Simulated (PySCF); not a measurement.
Vertical excitations of a molecule C2H4F2Si from TDA-PBE0/def2-SVPD (PySCF), as energy in eV (oscillator strength): 6.79 (0.005), 7.26 (0.380), 7.33 (0.004), 7.54 (0.006), 8.05 (0.009), 8.12 (0.084), 8.32 (0.005), 8.42 (0.014), 8.43 (0.020), 8.66 (0.000). Lowest triplet (TDA): 4.11 eV. Geometry optimised at TPSSh-D3(BJ)/def2-SVP. One conformer was computed; it need not be the lowest.

**Question.** Pick the molecule that these values belong to.
(A) FC(F)=C[SiH3]
(B) F/C=C(/F)[SiH3]
(C) F/C=C\[SiH2]F
(D) C=C[SiH](F)F

**Answer.** C, F/C=C\[SiH2]F
